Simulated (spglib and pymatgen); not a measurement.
```cif
data_B24Ni84Zr8
_chemical_formula_sum 'Zr8 Ni84 B24'
_space_group_name_H-M_alt 'Fm-3m'
_space_group_IT_number 225
_space_group_name_Hall '-F 4 2 3'
_cell_length_a 10.49622
_cell_length_b 10.49622
_cell_length_c 10.49622
_cell_angle_alpha 90.000
_cell_angle_beta 90.000
_cell_angle_gamma 90.000
loop_
_atom_site_label
_atom_site_type_symbol
_atom_site_symmetry_multiplicity
_atom_site_Wyckoff_symbol
_atom_site_fract_x
_atom_site_fract_y
_atom_site_fract_z
_atom_site_occupancy
Zr1 Zr 8 c 0.25000 0.25000 0.25000 1
Ni1 Ni 4 a 0.00000 0.00000 0.00000 1
Ni2 Ni 32 f 0.38585 0.38585 0.38585 1
Ni3 Ni 48 h 0.00000 0.16951 0.16951 1
B1 B 24 e 0.00000 0.00000 0.26879 1
```

How many optical modes are there at Γ, of which symmetry, and which show in IR and Raman spectra?

Point group m-3m, 29 atoms in the primitive cell, 87 modes. Γ = 3A1g + A2g + 4Eg + 4T1g + 6T2g + 2A2u + 2Eu + 9T1u + 4T2u. Acoustic: T1u. IR active: 8T1u. Raman active: 3A1g + 4Eg + 6T2g. Silent: A2g + 4T1g + 2A2u + 2Eu + 4T2u. (Labels as in phonopy's character tables, standard setting.)

Can this crystal be polar, piezoelectric or chiral, and how many independent tensor components has it?


* **Point group**: m-3m
* **Centre of inversion**: yes
* **Chiral (Sohncke) group**: no
* **Spontaneous polarisation**: forbidden
* **Dielectric tensor**: 1 independent; non-zero ε11, ε22, ε33
* **Piezoelectric tensor**: all zero
* **Elastic tensor**: 3 independent; non-zero C11, C12, C13, C22, C23, C33, C44, C55, C66

(Cartesian frame: a along x, b in the xy plane; Voigt indices.)

The structure is the DFT-relaxed one (GGA, GGA+U or r2SCAN) of Materials Project entry mp-5172. By spglib and pymatgen, symprec 0.01 Å.
